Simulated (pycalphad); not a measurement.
All values are pycalphad results on the COST 507 light-alloy database (1999) (1 atm), not direct measurements. The database dates from 1999; later assessments differ in places, in temperatures and in the compounds included. Phase fractions are per mole of atoms.

Question: Give the equilibrium state of Zr-85.9Sn (at.%) at 767 °C.

Answer: liquid, fraction 0.662, with 95.7 Sn at.%; SN2ZR, fraction 0.338, with 66.7 Sn at.%.

Database names, with the compositions (at.%) that they take in these runs: SN2ZR: Sn 67 Zr 33.
